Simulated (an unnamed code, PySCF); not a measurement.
(Z)-1-bromo-1,2-difluoroprop-1-ene (C3H3BrF2), SMILES C/C(F)=C(\F)Br. Atoms are numbered in the order given.

```xyz
9

C     -2.7869    -0.0993     0.3312
C     -1.3536     0.2975     0.3097
F     -1.0959     1.5179     0.8004
C     -0.3382    -0.4465    -0.1467
F     -0.5484    -1.6660    -0.6434
Br     1.4587     0.1028    -0.1511
H     -3.3880     0.6140    -0.2570
H     -3.1704    -0.0839     1.3650
H     -2.9179    -1.1060    -0.0844
```

Geometry optimised at B3LYP-D3(BJ)/def2-SVP.

Two levels are set side by side: PBE-D3(BJ)/def2-SVP (unnamed code) and B3LYP-D3(BJ)/def2-SVP (unnamed code). Each level has its own optimised geometry; the coordinates shown are those of the second. Frequencies come from the Hessian of PySCF at each geometry. Differences are taken from unrounded values.

| quantity | B3LYP-D3(BJ) | PBE-D3(BJ) | PBE-D3(BJ) minus B3LYP-D3(BJ) |
|---|---|---|---|
| mean bond length (Å) | 1.335 | 1.341 | 0.006 |
| bond C1–C2 (Å) | 1.487 | 1.488 | 0.001 |
| bond C2–F3 (Å) | 1.340 | 1.347 | 0.006 |
| bond C2–C4 (Å) | 1.339 | 1.351 | 0.013 |
| bond C4–F5 (Å) | 1.333 | 1.339 | 0.006 |
| bond C4–Br6 (Å) | 1.879 | 1.880 | 0.001 |
| bond C1–H7 (Å) | 1.103 | 1.110 | 0.008 |
| bond C1–H8 (Å) | 1.103 | 1.110 | 0.008 |
| bond C1–H9 (Å) | 1.097 | 1.105 | 0.008 |
| highest harmonic wavenumber (cm⁻¹) | 3164 | 3107 | -57 |
| mean harmonic wavenumber (cm⁻¹) | 1145 | 1114 | -31 |
| zero-point energy (kcal/mol) | 34.39 | 33.44 | -0.94 |

Exact exchange shortens and stiffens bonds; PBE has none. Differences between two approximate levels are no errors against the true value.
